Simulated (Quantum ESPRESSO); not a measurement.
## Worked example: self-consistent single point of SrMg2Bi2 (P1, 5 atoms in the cell) in Quantum ESPRESSO

Level of theory: PBEsol, SSSP 1.1.2 efficiency (PBE) pseudopotentials (plane waves; Quantum ESPRESSO 7.5).

Input as run:

```fortran
&CONTROL
  calculation = 'scf',
  prefix = 'sr(mgbi)2',
  outdir = './tmp',
  pseudo_dir = './',
  tprnfor = .true.,
  tstress = .true.,
/
&SYSTEM
  ibrav = 0,
  nat = 5,
  ntyp = 3,
  ecutwfc = 40,
  ecutrho = 320,
  occupations = 'smearing',
  smearing = 'gauss',
  degauss = 0.000734986,
  input_dft = 'pbesol',
/
&ELECTRONS
  conv_thr = 1.0d-10,
  mixing_beta = 0.7,
/
ATOMIC_SPECIES
Sr    87.6200  Sr_pbe_v1.uspp.F.UPF
Mg    24.3050  Mg.pbe-n-kjpaw_psl.0.3.0.UPF
Bi   208.9804  Bi_pbe_v1.uspp.F.UPF
ATOMIC_POSITIONS {crystal}
Sr   -0.00008000    0.00423300   -0.00104700
Mg    0.66524600    0.33037600    0.37310700
Mg    0.33245900    0.66836700    0.62532100
Bi    0.66371300    0.32853400    0.74762800
Bi    0.33866200    0.66849100    0.25499100
K_POINTS {automatic}
4 4 2  0 0 0
CELL_PARAMETERS {angstrom}
   4.82971000     0.00000000     0.00000000
  -2.41485500     4.18265200     0.00000000
   0.00000000     0.00000000     7.98289000
```

Log, with long lists cut:

```
     file Mg.pbe-n-kjpaw_psl.0.3.0.UPF: wavefunction(s)  3S renormalized
     G-vector sticks info
     --------------------
     sticks:   dense  smooth     PW     G-vecs:    dense   smooth      PW
     Sum        1813     925    253               105037    37225    5661

     bravais-lattice index     =            0
     lattice parameter (alat)  =       9.1268  a.u.
     unit-cell volume          =    1088.2521 (a.u.)^3
     number of atoms/cell      =            5
     number of atomic types    =            3
     number of electrons       =        44.00
     number of Kohn-Sham states=           26
     kinetic-energy cutoff     =      40.0000  Ry
     charge density cutoff     =     320.0000  Ry
     scf convergence threshold =      1.0E-10
     mixing beta               =       0.7000
     number of iterations used =            8  plain     mixing
     Exchange-correlation= PBESOL
                           (   1   4  10   8   0   0   0)

     crystal axes: (cart. coord. in units of alat)
               a(1) = (   1.000000   0.000000   0.000000 )
               a(2) = (  -0.500000   0.866025   0.000000 )
               a(3) = (   0.000000   0.000000   1.652871 )

     reciprocal axes: (cart. coord. in units 2 pi/alat)
               b(1) = (  1.000000  0.577350 -0.000000 )
               b(2) = (  0.000000  1.154700  0.000000 )
               b(3) = (  0.000000 -0.000000  0.605008 )

     ./Sr_pbe_v1.uspp.F.UPF
     Pseudo is Ultrasoft + core correction, Zval = 10.0
     Using radial grid of  883 points,  6 beta functions with:
     Q(r) pseudized with  6 coefficients,  rinner =    1.400   1.400   1.400
                                                       1.400   1.400

     ./Mg.pbe-n-kjpaw_psl.0.3.0.UPF
     Pseudo is Projector augmented-wave + core cor, Zval =  2.0
     Shape of augmentation charge: PSQ
     Using radial grid of 1129 points,  4 beta functions with:
     Q(r) pseudized with 0 coefficients

     ./Bi_pbe_v1.uspp.F.UPF
     Pseudo is Ultrasoft + core correction, Zval = 15.0
     Using radial grid of  899 points,  6 beta functions with:
     Q(r) pseudized with  6 coefficients,  rinner =    1.000   1.000   1.000
                                                       1.000   1.000

     atomic species   valence    mass     pseudopotential
     Sr               10.00    87.62000     Sr( 1.00)
     Mg                2.00    24.30500     Mg( 1.00)
     Bi               15.00   208.98040     Bi( 1.00)

     No symmetry found

   Cartesian axes

     site n.     atom                  positions (alat units)
         1        Sr     tau(   1) = (  -0.0021965   0.0036659  -0.0017306  )
         2        Mg     tau(   2) = (   0.5000580   0.2861140   0.6166979  )
         3        Mg     tau(   3) = (  -0.0017245   0.5788229   1.0335753  )
         4        Bi     tau(   4) = (   0.4994460   0.2845188   1.2357330  )
         5        Bi     tau(   5) = (   0.0044165   0.5789303   0.4214674  )

     number of k points=    20  Gaussian smearing, width (Ry)=  0.0007
                       cart. coord. in units 2pi/alat
        k(    1) = (   0.0000000   0.0000000   0.0000000), wk =   0.0625000
        k(    2) = (   0.0000000   0.0000000  -0.3025039), wk =   0.0625000
        k(    3) = (   0.0000000   0.2886751   0.0000000), wk =   0.1250000
   [... 17 lines left out ...]

     Dense  grid:   105037 G-vectors     FFT dimensions: (  54,  54,  90)

     Smooth grid:    37225 G-vectors     FFT dimensions: (  40,  40,  64)

     Initial potential from superposition of free atoms

     starting charge      41.9644, renormalised to      44.0000

     negative rho (up, down):  1.526E-01 0.000E+00

     Self-consistent Calculation

     iteration #  1     ecut=    40.00 Ry     beta= 0.70
     Davidson diagonalization with overlap
     ethr =  1.00E-02,  avg # of iterations =  3.1

     negative rho (up, down):  1.452E-01 0.000E+00

     total energy              =    -504.92062897 Ry
     estimated scf accuracy    <       0.98455293 Ry

     iteration #  2     ecut=    40.00 Ry     beta= 0.70
     Davidson diagonalization with overlap
     ethr =  2.24E-03,  avg # of iterations =  2.7

     negative rho (up, down):  1.507E-01 0.000E+00

     total energy              =    -505.09266747 Ry
     estimated scf accuracy    <       0.62891382 Ry

     iteration #  3     ecut=    40.00 Ry     beta= 0.70
     Davidson diagonalization with overlap
     ethr =  1.43E-03,  avg # of iterations =  3.4

     negative rho (up, down):  1.531E-01 0.000E+00

     total energy              =    -505.24515218 Ry
     estimated scf accuracy    <       0.20261070 Ry

   [... 8 blocks of this kind left out ...]

     iteration # 12     ecut=    40.00 Ry     beta= 0.70
     Davidson diagonalization with overlap
     ethr =  6.35E-12,  avg # of iterations =  8.0

     negative rho (up, down):  1.548E-01 0.000E+00

     total energy              =    -505.28236804 Ry
     estimated scf accuracy    <          5.7E-10 Ry

     iteration # 13     ecut=    40.00 Ry     beta= 0.70
     Davidson diagonalization with overlap
     ethr =  1.29E-12,  avg # of iterations =  3.3

     negative rho (up, down):  1.548E-01 0.000E+00

     End of self-consistent calculation

          k = 0.0000 0.0000 0.0000 (  4633 PWs)   bands (ev):

   -28.9709 -15.1061 -15.1037 -15.0942 -15.0941 -15.0928 -15.0806 -15.0712
   -15.0696 -15.0586 -15.0580 -11.0490 -10.9851 -10.9848  -4.1545  -3.5286
     2.7004   5.5913   5.6308   6.6263   6.6388   6.6525   7.0504   7.5613
     8.9342   9.3492

          k = 0.0000 0.0000-0.3025 (  4626 PWs)   bands (ev):

   -28.9709 -15.1066 -15.1043 -15.0944 -15.0933 -15.0920 -15.0805 -15.0712
   -15.0697 -15.0586 -15.0579 -11.0493 -10.9851 -10.9849  -3.9225  -3.8088
     3.5517   4.4301   5.9360   5.9541   6.0921   6.1442   7.6378   8.2795
     9.1465   9.1757

   [... 18 blocks of this kind left out ...]

     the Fermi energy is     6.8307 ev

!    total energy              =    -505.28236804 Ry
     estimated scf accuracy    <          8.2E-11 Ry
     smearing contrib. (-TS)   =      -0.00000000 Ry
     internal energy E=F+TS    =    -505.28236804 Ry

     The total energy is F=E-TS. E is the sum of the following terms:
     one-electron contribution =    -175.46677328 Ry
     hartree contribution      =     107.15248254 Ry
     xc contribution           =    -149.63452728 Ry
     ewald contribution        =    -226.46761597 Ry
     one-center paw contrib.   =     -60.86593405 Ry

     convergence has been achieved in  13 iterations

     negative rho (up, down):  1.548E-01 0.000E+00

     Forces acting on atoms (cartesian axes, Ry/au):

     atom    1 type  1   force =     0.00139755   -0.00178813    0.00104924
     atom    2 type  2   force =     0.00198547    0.00250182    0.00199279
     atom    3 type  2   force =     0.00077115   -0.00310681    0.00133375
     atom    4 type  3   force =    -0.00071474    0.00438801    0.00067750
     atom    5 type  3   force =    -0.00343943   -0.00199489   -0.00505328

     Total force =     0.009696     Total SCF correction =     0.000044

     negative rho (up, down):  1.548E-01 0.000E+00
          total   stress  (Ry/bohr**3)                   (kbar)     P=      -11.31
  -0.00007524  -0.00000148   0.00000082          -11.07       -0.22        0.12
  -0.00000148  -0.00006317   0.00000346           -0.22       -9.29        0.51
   0.00000082   0.00000346  -0.00009232            0.12        0.51      -13.58

   JOB DONE.
```

The run converged in 13 iterations.

The starting cell comes from a database of computed structures (which also holds hypothetical and non-ambient phases and stackings), without a prior relaxation at this level. Its atoms were displaced at random from the sites of space group no. 164.

Cost on one core of a shared machine: roughly 2 min.
